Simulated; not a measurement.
A self-consistent single point of a sheet of ZrS2 (3 atoms in the cell) with the unnamed code.

Computed with PBE, harder PAW files (source: dft) (plane waves; the unnamed code).

```xyz
3
Lattice="3.5811 0.0000 0.0000 -1.7906 3.1013 0.0000 0.0000 0.0000 16.9473" Properties=species:S:1:pos:R:3 pbc="T T T"
Zr     0.0000     0.0000     8.4737
S      0.0000     2.0676     9.9473
S      1.7906     1.0338     7.0000
```

Reference input (self-consistent single point, DFT, PBE, plane waves, harder PAW files (source: dft)): basis.ecutwfc = 510 eV; kpoints.mp_grid.grid = 7 7 1; hamiltonian.xc = pbe; hamiltonian.pseudopotentials = {kind: paw, source: dft}; scf.occupations.method = fermi_dirac; scf.occupations.width = 0.1 eV. This run's input differs from it in these lines:

Input for the unnamed code:
```diff
@@ -13,3 +13,3 @@
 kpoints:
-  mp_grid: { grid: [7, 7, 1] }
+  mp_grid: { grid: [5, 5, 1] }
 hamiltonian:
```

Output (repeated stretches shortened):

```
SCF iter   1: F=—  HF=-5993.933257 eV  |F-HF|=—  |Δ(HF+E_count)|=         —  Δρ=3.10e-2  dr2=2.73e0  ethr=3.10e-3  ⟨swp⟩=10.4  Hψ=609  notcnv=0
all-band conjugate gradients solve this SCF's bands
preconditioner: auto → none
SCF iter   2: F=—  HF=-5993.192681 eV  |F-HF|=—  |Δ(HF+E_count)|=   7.41e-1  Δρ=1.41e-2  dr2=5.50e-1  ethr=3.10e-3  ⟨swp⟩=4.0  Hψ=274  notcnv=0
   [... lines left out ...]
SCF iter   5: F=—  HF=-5993.101783 eV  |F-HF|=—  |Δ(HF+E_count)|=   1.39e-3  Δρ=7.13e-4  dr2=1.43e-3  ethr=8.02e-5  ⟨swp⟩=2.2  Hψ=118  notcnv=0
SCF iter   6: F=—  HF=-5993.101514 eV  |F-HF|=—  |Δ(HF+E_count)|=   2.69e-4  Δρ=1.65e-4  dr2=6.04e-5  ethr=5.96e-6  ⟨swp⟩=2.0  Hψ=119  notcnv=0
SCF iter   7: F=—  HF=-5993.101480 eV  |F-HF|=—  |Δ(HF+E_count)|=   3.43e-5  Δρ=2.95e-5  dr2=1.24e-6  ethr=2.52e-7  ⟨swp⟩=2.6  Hψ=144  notcnv=0
SCF iter   8: F=-5993.101479 eV  HF=-5993.101479 eV  |F-HF|=9.37e-9  |Δ(HF+E_count)|=   1.75e-7  Δρ=7.06e-6  dr2=5.22e-8  ethr=4.17e-10  ⟨swp⟩=7.2  Hψ=546  notcnv=0
SCF 1 converged in 8 iterations: F = -5993.101479 eV  dr2 = 5.22e-8
Free energy (F): -5993.101479 eV
Internal energy: -5993.099097 eV  (E = F + TS)
E sigma→0 (E₀):  -5993.100288 eV
Entropy (-TS):   -0.002382 eV (-0.794 meV/atom)
Fermi energy:    -1.033384 eV
--- Forces (eV/Å), atoms counted from 1 ---
  atom   1  Zr     0.00000000    -0.00000000     0.00000000
  atom   2  S     -0.00000000    -0.00000000     0.25976724
  atom   3  S      0.00000000     0.00000000    -0.25976724
--- Stress (GPa, compression-positive) ---
        2.210957       0.000000      -0.000000
        0.000000       2.210957      -0.000000
       -0.000000      -0.000000       0.651613
  P = ⅓ Tr σ = 1.6912 GPa (16.912 kbar)
  The stress holds the Pulay correction. Without it, at fixed plane waves, as pw.x and ABINIT print it: P = 1.6902 GPa
```

The run converged in 8 iterations. Against the reference run the free energy goes up by 9.4 meV/atom, the largest force goes from 0.272 to 0.260 eV/Å and the gap on the mesh goes from 0.963 to 0.988 eV.

The starting cell was generated: these elements placed on a structure prototype, without a prior relaxation; it need not be a known phase or ordering of this composition. Its lattice was rescaled in the plane by a random factor within 2.5 % of one.
